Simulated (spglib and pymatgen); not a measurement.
```cif
data_Ni2S16Ti8
_chemical_formula_sum 'Ti8 Ni2 S16'
_space_group_name_H-M_alt 'C2/m'
_space_group_IT_number 12
_space_group_name_Hall '-C 2y'
_cell_length_a 11.40150
_cell_length_b 6.83380
_cell_length_c 8.16939
_cell_angle_alpha 90.000
_cell_angle_beta 133.774
_cell_angle_gamma 90.000
loop_
_atom_site_label
_atom_site_type_symbol
_atom_site_symmetry_multiplicity
_atom_site_Wyckoff_symbol
_atom_site_fract_x
_atom_site_fract_y
_atom_site_fract_z
_atom_site_occupancy
Ti1 Ti 4 h 0.50000 0.24342 0.50000 1
Ti2 Ti 4 i 0.25980 0.00000 0.00312 1
Ni1 Ni 2 a 0.00000 0.00000 0.00000 1
S1 S 4 i 0.03434 0.00000 0.32647 1
S2 S 4 i 0.04393 0.50000 0.33465 1
S3 S 8 j 0.20677 0.24468 0.16688 1
```

Q: Decompose the zone-centre vibrations into irreducible representations and say which are IR or Raman active.

A: Point group 2/m, 13 atoms in the primitive cell, 39 modes. Γ = 10Ag + 8Bg + 8Au + 13Bu. Acoustic: Au + 2Bu. IR active: 7Au + 11Bu. Raman active: 10Ag + 8Bg. Silent: none. (Labels as in phonopy's character tables, standard setting.)

Q: State what symmetry allows for the dielectric, piezoelectric and elastic tensors.

A: 
```
Property                                                                                                     Value
------------------------  ----------------------------------------------------------------------------------------
Point group                                                                                                    2/m
Centre of inversion                                                                                            yes
Chiral (Sohncke) group                                                                                          no
Spontaneous polarisation                                                                                 forbidden
Dielectric tensor                                                       4 independent; non-zero ε11, ε22, ε33, ε13
Piezoelectric tensor                                                                                      all zero
Elastic tensor            13 independent; non-zero C11, C12, C13, C15, C22, C23, C25, C33, C35, C44, C46, C55, C66
```

(Cartesian frame: b along y, a along x; Voigt indices.)

The structure is the DFT-relaxed one (GGA, GGA+U or r2SCAN) of Materials Project entry mp-1104366. Analysis: spglib and pymatgen, 0.01 Å.
